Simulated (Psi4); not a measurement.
C₂HN₂ (SMILES N#CC#[NH+]), charge +1, singlet, at a GFN2-xTB geometry; MP2/cc-pVDZ (Psi4).

Here is a job for Psi4.
```
memory 2 GB

molecule {
1 1
N    -0.00000000   -0.00000000   -1.72377580
C    -0.00000000   -0.00000000   -0.57867697
C     0.00000000    0.00000000    0.78803338
N     0.00000000    0.00000000    1.93512773
H    -0.00000000   -0.00000000   -2.73560202
}

set {
  basis cc-pvdz
}

energy('mp2')
print_variables()
```

Output, abridged:

```
    SCF Algorithm Type (re)set to DF.

   => Loading Basis Set <=

    Name: CC-PVDZ
    Role: ORBITAL
    Keyword: BASIS

         ---------------------------------------------------------
                                   SCF
               by Justin Turney, Rob Parrish, Andy Simmonett
                          and Daniel G. A. Smith
                              RHF Reference
         ---------------------------------------------------------

  ==> Geometry <==

    Molecular point group: c2v
    Full point group: C_inf_v

    Geometry (in Angstrom), charge = 1, multiplicity = 1:

       Center              X                  Y                   Z               Mass
    ------------   -----------------  -----------------  -----------------  -----------------
         N            0.000000000000     0.000000000000    -1.774985797800    14.003074004430
         C            0.000000000000     0.000000000000    -0.629886967800    12.000000000000
         C            0.000000000000     0.000000000000     0.736823382200    12.000000000000
         N            0.000000000000     0.000000000000     1.883917732200    14.003074004430
         H            0.000000000000     0.000000000000    -2.786812017800     1.007825032230

  Running in c2v symmetry.

  Rotational constants: A = ************  B =      0.14929  C =      0.14929 [cm^-1]
  Rotational constants: A = ************  B =   4475.55818  C =   4475.55818 [MHz]
  Nuclear repulsion =   84.327076845559958

  Charge       = 1
  Multiplicity = 1
  Electrons    = 26
  Nalpha       = 13
  Nbeta        = 13

  ==> Algorithm <==

  SCF Algorithm Type is DF.
  DIIS enabled.
  MOM disabled.
  Fractional occupation disabled.
  Guess Type is SAD.
  Energy threshold   = 1.00e-08
  Density threshold  = 1.00e-08
  Integral threshold = 1.00e-12

  ==> Primary Basis <==

  Basis Set: CC-PVDZ
    Blend: CC-PVDZ
    Number of shells: 27
    Number of basis functions: 61
    Number of Cartesian functions: 65
    Spherical Harmonics?: true
    Max angular momentum: 2

   => Loading Basis Set <=

    Name: (CC-PVDZ AUX)
    Role: JKFIT
    Keyword: DF_BASIS_SCF

  ==> Integral Setup <==

  SCF_SUBTYPE=INCORE selected. In-core MEM_DF algorithm will be used.
  Using in-core AOs.

  ==> MemDFJK: Density-Fitted J/K Matrices <==

    J tasked:                   Yes
    K tasked:                   Yes
    wK tasked:                   No
    Algorithm:                 Core
    Schwarz Cutoff:           1E-12
[...]
  @DF-RHF Final Energy:  -184.86050386932320
    Total Energy =                       -184.8605038693231961
[...]

  //>>>>>>>>>>>>>>>>>>>>>>>>>>>>>>>>>>>//
  //               DFMP2               //
  //<<<<<<<<<<<<<<<<<<<<<<<<<<<<<<<<<<<//

   => Loading Basis Set <=

    Name: (CC-PVDZ AUX)
    Role: RIFIT
    Keyword: DF_BASIS_MP2

	 --------------------------------------------------------
	                          DF-MP2
	      2nd-Order Density-Fitted Moller-Plesset Theory

	        Rob Parrish, Justin Turney, Andy Simmonett,
	           Ed Hohenstein, and C. David Sherrill
	 --------------------------------------------------------

   => Auxiliary Basis Set <=

  Basis Set: (CC-PVDZ AUX)
    Blend: CC-PVDZ-RI
    Number of shells: 78
    Number of basis functions: 238
    Number of Cartesian functions: 279
    Spherical Harmonics?: true
    Max angular momentum: 3

	 --------------------------------------------------------
	                 NBF =    61, NAUX =   238
	 --------------------------------------------------------
	   CLASS    FOCC     OCC    AOCC    AVIR     VIR    FVIR
	   PAIRS       0      13      13      48      48       0
	 --------------------------------------------------------

	-----------------------------------------------------------
	 ==================> DF-MP2 Energies <====================
	-----------------------------------------------------------
	 Reference Energy          =    -184.8605038693231961 [Eh]
	 Singles Energy            =      -0.0000000000000000 [Eh]
	 Same-Spin Energy          =      -0.1514720232230213 [Eh]
	 Opposite-Spin Energy      =      -0.4129785873332240 [Eh]
	 Correlation Energy        =      -0.5644506105562453 [Eh]
	 Total Energy              =    -185.4249544798794318 [Eh]
	-----------------------------------------------------------
	 ================> DF-SCS-MP2 Energies <==================
	-----------------------------------------------------------
	 SCS Same-Spin Scale       =       0.3333333333333333 [-]
	 SCS Opposite-Spin Scale   =       1.2000000000000000 [-]
	 SCS Same-Spin Energy      =      -0.0504906744076738 [Eh]
	 SCS Opposite-Spin Energy  =      -0.4955743047998688 [Eh]
	 SCS Correlation Energy    =      -0.5460649792075426 [Eh]
	 SCS Total Energy          =    -185.4065688485307248 [Eh]
	-----------------------------------------------------------

  Variable Map:
  ----------------------------------------------------------------------------
[...]
  Array Variable Map:
  ----------------------------------------------------------------------------
[...]
[...]
```
